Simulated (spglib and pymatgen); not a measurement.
Space group P2₁/c (No. 14); a = 7.832 Å, b = 11.307 Å, c = 7.452 Å, α = γ = 90.00°, β = 113.55°

| atom | site | symmetry | x | y | z |
|---|---|---|---|---|---|
| Cd | 4e | 1 | 0.7310 | 0.4915 | 0.1915 |
| Cd | 4e | 1 | 0.0026 | 0.7331 | 0.4750 |
| Te | 4e | 1 | 0.4963 | 0.2447 | 0.3759 |
| Te | 4e | 1 | 0.1675 | 0.4996 | 0.2604 |
| O | 4e | 1 | 0.8054 | 0.0759 | 0.0057 |
| O | 4e | 1 | 0.4884 | 0.3727 | 0.0571 |
| O | 4e | 1 | 0.3026 | 0.1685 | 0.1684 |
| O | 4e | 1 | 0.0073 | 0.3707 | 0.2623 |
| O | 4e | 1 | 0.0470 | 0.0896 | 0.3852 |
| O | 4e | 1 | 0.2987 | 0.6798 | 0.1578 |

### Question
With the formal charges Cd +2, Te +4, O -2, give the electrostatic site potentials and the Ewald energy per formula unit.

### Answer
Ewald energy -167.66 eV per CdTeO3 (-16177 kJ/mol). Potentials: Cd (4e at 0.731, 0.491, 0.192) -23.98 V, Cd (4e at 0.003, 0.733, 0.475) -25.74 V, Te (4e at 0.496, 0.245, 0.376) -37.80 V, Te (4e at 0.167, 0.500, 0.260) -39.31 V, O (4e at 0.805, 0.076, 0.006) 21.60 V, O (4e at 0.488, 0.373, 0.057) 23.42 V, O (4e at 0.303, 0.169, 0.168) 22.59 V, O (4e at 0.007, 0.371, 0.262) 20.21 V, O (4e at 0.047, 0.090, 0.385) 20.85 V, O (4e at 0.299, 0.680, 0.158) 22.72 V (zero of potential: the cell average). This is the point-charge term alone, without repulsion, polarisation or covalency.

The structure is the DFT-relaxed one (GGA, GGA+U or r2SCAN) of Materials Project entry mp-28290. Analysis: spglib and pymatgen, 0.01 Å.
